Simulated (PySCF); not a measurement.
C2H8AlNO2 (SMILES CC[O][Al]([NH2])[OH]), singlet, geometry from GFN2-xTB (such geometries of metal compounds can be far from the true shape), atoms displaced at random by about 0.08 Å a coordinate; TPSS/STO-3G, gradient run with PySCF.

Input for PySCF:
```python
from pyscf import gto, scf, dft

mol = gto.M(
    atom='''
Al    0.21068688    0.72423155    0.50544715
O     1.14594537    1.32742035    1.74680930
H     1.93506422    1.41807138    2.43626957
O     0.52390354   -0.75652036    0.02329641
C     0.27166967   -1.78377199   -0.79811145
C    -1.05974532   -1.75843881   -1.62960796
H     1.12612459   -2.25089586   -1.39184409
H     0.07638622   -2.89888101    0.01122922
H    -0.79366095   -0.95304026   -2.36648545
H    -1.10754403   -2.61692728   -2.16915960
H    -1.92502886   -1.48706255   -0.98750532
N    -1.14478824    1.71361825   -0.15525735
H    -1.16133785    2.57747187    0.43955169
H    -1.91552806    1.48912805   -0.71873061
''',
    basis='sto-3g',
    verbose=4,
)

mf = dft.RKS(mol)
mf.xc = 'tpss'
mf.grids.level = 5
mf.kernel()
g = mf.nuc_grad_method()
g.grid_response = True
grad = g.kernel()
```

Output, abridged:

```
PySCF version 2.14.0

[INPUT] verbose = 4
[INPUT] num. atoms = 14
[INPUT] num. electrons = 56
[INPUT] charge = 0
[INPUT] spin (= nelec alpha-beta = 2S) = 0
[INPUT] symmetry False subgroup None
[INPUT] Mole.unit = angstrom
[INPUT] Symbol           X                Y                Z      unit          X                Y                Z       unit  Magmom
[...]
nuclear repulsion = 299.554174797686
number of shells = 28
number of NR pGTOs = 126
number of NR cGTOs = 42
basis = sto-3g
ecp = {}

******** <class 'pyscf.dft.rks.RKS'> ********
method = RKS
initial guess = minao
damping factor = 0
level_shift factor = 0
DIIS = <class 'pyscf.scf.diis.CDIIS'>
diis_start_cycle = 1
diis_space = 8
diis_damp = 0
SCF conv_tol = 1e-09
SCF conv_tol_grad = None
SCF max_cycles = 50
direct_scf = True
direct_scf_tol = 1e-13
XC library pyscf.dft.libxc version 7.1.2
    S. Lehtola, C. Steigemann, M. J. T. Oliveira, and M. A. L. Marques,  SoftwareX 7, 1–5 (2018)
XC functionals = tpss
    J. Tao, J. P. Perdew, V. N. Staroverov, and G. E. Scuseria,  Phys. Rev. Lett. 91, 146401 (2003)
    J. P. Perdew, J. Tao, V. N. Staroverov, and G. E. Scuseria,  J. Chem. Phys. 120, 6898 (2004)
    J. Tao, J. P. Perdew, V. N. Staroverov, and G. E. Scuseria,  Phys. Rev. Lett. 91, 146401 (2003)
    J. P. Perdew, J. Tao, V. N. Staroverov, and G. E. Scuseria,  J. Chem. Phys. 120, 6898 (2004)
radial grids:
    Treutler-Ahlrichs [JCP 102, 346 (1995); DOI:10.1063/1.469408] (M4) radial grids

becke partition: Becke, JCP 88, 2547 (1988); DOI:10.1063/1.454033
pruning grids: <function nwchem_prune>
grids dens level: 5
symmetrized grids: False
atomic radii adjust function: <function treutler_atomic_radii_adjust>
small_rho_cutoff = 0
Set gradient conv threshold to 3.16228e-05
Initial guess from minao.
tot grids = 445400
init E= -522.353430680008
[...]
cycle= 1 E= -521.692640193195  delta_E= 0.661  |g|= 0.977  |ddm|= 4.65
[...]
cycle= 2 E= -521.002269266436  delta_E= 0.69  |g|= 1.85  |ddm|= 3.73
[...]
cycle= 3 E= -521.992559951596  delta_E= -0.99  |g|= 0.303  |ddm|= 2.74
[...]
cycle= 4 E= -522.020481469146  delta_E= -0.0279  |g|= 0.128  |ddm|= 0.678
[...]
cycle= 5 E= -522.026138357775  delta_E= -0.00566  |g|= 0.0168  |ddm|= 0.208
[...]
cycle= 6 E= -522.026253485416  delta_E= -0.000115  |g|= 0.00568  |ddm|= 0.0361
[...]
cycle= 7 E= -522.026264081827  delta_E= -1.06e-05  |g|= 0.00159  |ddm|= 0.0105
[...]
cycle= 8 E= -522.02626484069  delta_E= -7.59e-07  |g|= 0.000513  |ddm|= 0.00298
[...]
cycle= 9 E= -522.026264930477  delta_E= -8.98e-08  |g|= 5.45e-05  |ddm|= 0.000847
[...]
cycle= 10 E= -522.026264931524  delta_E= -1.05e-09  |g|= 2.22e-05  |ddm|= 0.000121
[...]
cycle= 11 E= -522.026264931673  delta_E= -1.49e-10  |g|= 6.27e-06  |ddm|= 3.65e-05
[...]
Extra cycle  E= -522.026264931661  delta_E= 1.25e-11  |g|= 8.55e-06  |ddm|= 2.29e-05
converged SCF energy = -522.026264931661

******** <class 'pyscf.grad.rks.Gradients'> for <class 'pyscf.dft.rks.RKS'> ********
unit = Eh/Bohr
grid_response = True
--------------- RKS gradients ---------------
         x                y                z
0 Al     0.0081723233    -0.0624313761    -0.0252695921
1 O     0.0034209523    -0.0163161646    -0.0091226141
2 H     0.0317422748     0.0187560576     0.0409648793
3 O    -0.0369885548     0.0161097197    -0.0003742108
4 C     0.0261274922     0.1417446710    -0.0596638053
5 C    -0.0395995219    -0.1004308261    -0.0189065330
6 H     0.0035799296    -0.0237453419     0.0040675364
7 H    -0.0094799940    -0.0623387782     0.0446262601
8 H     0.0252638882     0.0021758185    -0.0027794555
9 H     0.0184588384     0.0760396878     0.0379430292
10 H    -0.0023458845     0.0064547310     0.0107136565
11 N    -0.1087655003     0.0009746096    -0.0688952213
12 H     0.0259633475    -0.0032434834     0.0168794757
13 H     0.0544504092     0.0062506752     0.0298165950
----------------------------------------------
```
